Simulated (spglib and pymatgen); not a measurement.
Space group R-3c, hexagonal axes (No. 167); a = b = 6.841 Å, c = 18.393 Å, α = β = 90.00°, γ = 120.00°

```tsv
atom	site	symmetry	x	y	z
Ho	12c	3.	0.0000	0.0000	0.1497
S	18e	.2	0.3019	0.3019	0.2500
```

In the conventional cell, repeated periodically, the S atom at (0.3019, 0.3019, 0.2500) of the first cell is removed; no atom relaxes.

**Question.** Give the symmetry of the changed crystal and its independent sites.

**Answer.** Monoclinic, point group 2 (order 2, from 12), Pearson symbol mS58. Sites in one of the equivalent settings:

Space group C2 (No. 5); a = 11.8482 Å, b = 6.8406 Å, c = 18.3928 Å, α = β = γ = 90.00°

| atom | site | symmetry | x | y | z |
|---|---|---|---|---|---|
| Ho | 4c | 1 | 0.3333 | 0.0000 | 0.0664 |
| Ho | 4c | 1 | 0.1667 | 0.5000 | 0.2330 |
| Ho | 4c | 1 | 0.0000 | 0.0000 | 0.1003 |
| S | 4c | 1 | 0.3491 | 0.3491 | 0.0000 |
| S | 4c | 1 | 0.4843 | 0.1509 | 0.1667 |
| S | 4c | 1 | 0.1824 | 0.1509 | 0.1667 |
| S | 4c | 1 | 0.1667 | 0.1981 | 0.8333 |
| Ho | 4c | 1 | 0.3333 | 0.0000 | 0.2670 |
| Ho | 4c | 1 | 0.3333 | 0.0000 | 0.5664 |
| Ho | 4c | 1 | 0.0000 | 0.0000 | 0.3997 |
| S | 4c | 1 | 0.0157 | 0.3491 | 0.3333 |
| S | 4c | 1 | 0.1509 | 0.1509 | 0.5000 |
| S | 4c | 1 | 0.3176 | 0.3491 | 0.3333 |
| S | 4c | 1 | 0.1667 | 0.8019 | 0.3333 |
| S | 2b | 2 | 0.5000 | 0.1981 | 0.5000 |

The structure is the DFT-relaxed one (GGA, GGA+U or r2SCAN) of Materials Project entry mp-978093. (spglib and pymatgen; tolerance 0.01 Å.)
